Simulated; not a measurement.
Input (B3LYP-D3(BJ)/def2-TZVP):

Input for the program:
```yaml
crystal:
  periodic: [false, false, false]
  atoms:
    - {symbol: Pb, position_ang: [0.00598624, -0.00793743, 0.79534056]}
    - {symbol: Br, position_ang: [1.21098420, -1.82920560, -0.95920018]}
    - {symbol: Br, position_ang: [-1.22500910, 1.84780187, -0.90416912]}
basis:
  gaussian:
    orbitals: def2-TZVP
hamiltonian:
  xc: b3lyp
  dispersion: d3bj
total_charge: -1
magnetization: {spin_polarized: true, initial_magnetization: 1}
phonons: {temperatures: {t_min: 298.15, t_max: 298.15, t_step: 100}}
```

Output:

```
Functional definition: B3LYP
integrals: 0.11 GiB planned
1207 factors; integrals over basis functions are off by at most 2.5e-4 eV
mean field: 1.52 GiB planned
mean field evaluation 1: about -145349.3129 eV, gradient 1.4e1 eV
mean field evaluation 2: about -145349.2165 eV, gradient 1.4e1 eV
mean field evaluation 4: about -145349.7246 eV, gradient 2.2e-1 eV
mean field evaluation 8: about -145349.7320 eV, gradient 4.8e-2 eV
mean field evaluation 16: about -145349.7320 eV, gradient 7.7e-5 eV
mean field -145349.73201053 eV, -5341.5041298000 hartree, gradient 7.7e-5 eV, S^2 0.751818; 1 other end points of the search recorded, 0 dependent functions left out
the calculation of the forces begins
reference -145349.73222414 eV, -5341.5041376502 hartree; 47, 46 occupied and 99, 100 virtual orbitals, 1207 factors
these checks for a lower state are left out or cut short: stability, starts, cluster_reference, orbital_swaps, neighbouring_geometries, increment
integrals: 0.11 GiB planned
1207 factors; integrals over basis functions are off by at most 2.5e-4 eV
mean field: 1.51 GiB planned
mean field -145349.73200886 eV, -5341.5041297386 hartree, gradient 2.3e-6 eV, S^2 0.751818; 0 other end points of the search recorded, 0 dependent functions left out
the calculation of the forces begins
reference -145349.73222248 eV, -5341.5041375893 hartree; 47, 46 occupied and 99, 100 virtual orbitals, 1207 factors
these checks for a lower state are left out or cut short: stability, starts, cluster_reference, orbital_swaps, neighbouring_geometries, increment
integrals: 0.11 GiB planned
1207 factors; integrals over basis functions are off by at most 2.5e-4 eV
mean field: 1.51 GiB planned
mean field evaluation 32: about -145349.7320 eV, gradient 2.7e-6 eV
mean field -145349.73199033 eV, -5341.5041290576 hartree, gradient 2.1e-6 eV, S^2 0.751817; 0 other end points of the search recorded, 0 dependent functions left out
the calculation of the forces begins
reference -145349.73220393 eV, -5341.5041369074 hartree; 47, 46 occupied and 99, 100 virtual orbitals, 1207 factors
these checks for a lower state are left out or cut short: stability, starts, cluster_reference, orbital_swaps, neighbouring_geometries, increment
integrals: 0.11 GiB planned
1207 factors; integrals over basis functions are off by at most 2.5e-4 eV
mean field: 1.52 GiB planned
mean field -145349.73208310 eV, -5341.5041324669 hartree, gradient 1.5e-6 eV, S^2 0.751818; 0 other end points of the search recorded, 0 dependent functions left out
the calculation of the forces begins
reference -145349.73229674 eV, -5341.5041403180 hartree; 47, 46 occupied and 99, 100 virtual orbitals, 1207 factors
these checks for a lower state are left out or cut short: stability, starts, cluster_reference, orbital_swaps, neighbouring_geometries, increment
integrals: 0.11 GiB planned
1207 factors; integrals over basis functions are off by at most 2.5e-4 eV
mean field: 1.52 GiB planned
mean field -145349.73191992 eV, -5341.5041264702 hartree, gradient 1.4e-6 eV, S^2 0.751817; 0 other end points of the search recorded, 0 dependent functions left out
the calculation of the forces begins
reference -145349.73213351 eV, -5341.5041343196 hartree; 47, 46 occupied and 99, 100 virtual orbitals, 1207 factors
these checks for a lower state are left out or cut short: stability, starts, cluster_reference, orbital_swaps, neighbouring_geometries, increment
integrals: 0.11 GiB planned
1207 factors; integrals over basis functions are off by at most 2.5e-4 eV
mean field: 1.51 GiB planned
mean field -145349.73200077 eV, -5341.5041294415 hartree, gradient 8.9e-7 eV, S^2 0.751817; 0 other end points of the search recorded, 0 dependent functions left out
the calculation of the forces begins
reference -145349.73221438 eV, -5341.5041372915 hartree; 47, 46 occupied and 99, 100 virtual orbitals, 1207 factors
these checks for a lower state are left out or cut short: stability, starts, cluster_reference, orbital_swaps, neighbouring_geometries, increment
integrals: 0.11 GiB planned
1207 factors; integrals over basis functions are off by at most 2.5e-4 eV
mean field: 1.52 GiB planned
mean field -145349.73201354 eV, -5341.5041299106 hartree, gradient 1.0e-6 eV, S^2 0.751818; 0 other end points of the search recorded, 0 dependent functions left out
the calculation of the forces begins
reference -145349.73222716 eV, -5341.5041377611 hartree; 47, 46 occupied and 99, 100 virtual orbitals, 1207 factors
Total energy: -145349.92875131 eV, -5341.5113598905 hartree
Atom 0 at     0.005986    -0.007937     0.795341 Å, force    -0.000006     0.000008    -0.000787 eV/Å
Atom 1 at     1.210984    -1.829206    -0.959200 Å, force    -0.000183     0.000276     0.000398 eV/Å
Atom 2 at    -1.225009     1.847802    -0.904169 Å, force     0.000188    -0.000284     0.000390 eV/Å
Dipole moment:     0.006605    -0.008758     0.877582 e Å
Vibrations: 45.04 146.16 157.65 cm⁻¹, zero-point energy 0.021626 eV
```
